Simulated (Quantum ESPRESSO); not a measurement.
Sr2H2IBr, space group P4mm (No. 99):

```
CELL_PARAMETERS angstrom
      4.23065     0.00000     0.00000
      0.00000     4.23065     0.00000
      0.00000     0.00000     8.49487
ATOMIC_POSITIONS crystal
  Sr 0.00000 0.50000 0.14754
  Sr 0.50000 0.00000 0.82967
  H  0.50000 0.50000 0.99470
  H  0.00000 0.00000 0.99470
  Br 0.00000 0.50000 0.69236
  I  0.50000 0.00000 0.34103
```
The cell was made here from a computed Materials Project entry: one of 2 I replaced by Br, cell and atoms relaxed (PBE without dispersion, pw.x of a modified build of Quantum ESPRESSO, symmetry kept). The parent is SrHI in P4/nmm; whether this form has been observed was not checked. The swapped cell is a model, not a known phase. Stability against distortions was not tested. The layers lie 3.0 Å apart; this gap hangs on dispersion, and neither it nor the stacking was checked against the measured crystal.

```csv
site,Wyckoff letter,site symmetry
Sr1,a,4mm
Sr2,b,4mm
H,c,2mm
Br,a,4mm
I,b,4mm
```

Cores are frozen. Against all-electron runs on small test molecules, this scheme's |Vzz| missed by −5 % on Br. Sr, I had no test against all-electron runs. Spin–orbit coupling is left out, a limit on I.

Q: Where does symmetry force the field gradient to vanish or to be axial, and what does the PAW reconstruction of the field gradient on a scalar-relativistic PBE ground state (Quantum ESPRESSO, JTH datasets) give?

A: 
```csv
site,by symmetry,Vzz (a.u.),η_Q
Sr1,"axial, η = 0 (an axis of order 3 or more)",0.317,0.00
Sr2,"axial, η = 0 (an axis of order 3 or more)",0.342,0.00
H,η is free,under 0.02,–
Br,"axial, η = 0 (an axis of order 3 or more)",-0.603,0.00
I,"axial, η = 0 (an axis of order 3 or more)",0.126,0.00
```
